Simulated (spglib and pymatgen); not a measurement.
Simulated powder pattern, Cu Kα, λ = 1.54184 Å (kinematic, ideal powder, no thermal factors, no anomalous dispersion; the 14 strongest lines at most, above 1 %, up to 2θ = 90°):

```csv
2θ (°),I/Imax (%)
20.41,48
24.05,48
30.17,16
31.75,100
33.32,17
40.22,15
41.52,30
42.30,11
48.55,15
49.25,25
54.59,19
58.85,13
59.79,14
81.02,12
```

**Question.** Pick the candidate that matches the pattern.
A. CsTiBr3, P6₃/mmc (No. 194), a = b = 7.6265 Å, c = 6.5384 Å, α = β = 90.00°, γ = 120.00°
B. K2TiCl6, Fm-3m (No. 225), a = b = c = 9.8090 Å, α = β = γ = 90.00°
C. CsTiCl3, P6₃/mmc (No. 194), a = b = 7.4012 Å, c = 5.9238 Å, α = β = 90.00°, γ = 120.00°
D. TiClO, Pmmn, origin choice 1 (No. 59), a = 3.2689 Å, b = 3.9745 Å, c = 8.2096 Å, α = β = γ = 90.00°

**Answer.** C, CsTiCl3, P6₃/mmc (No. 194), a = b = 7.4012 Å, c = 5.9238 Å, α = β = 90.00°, γ = 120.00°

Other candidates: CsTiBr3, DFT-relaxed, Materials Project mp-22962; TiClO, DFT-relaxed, Materials Project mp-22992; K2TiCl6, DFT-relaxed, Materials Project mp-27839.

The structure is the DFT-relaxed one (GGA, GGA+U or r2SCAN) of Materials Project entry mp-28283. Worked out with spglib and pymatgen to 0.01 Å.
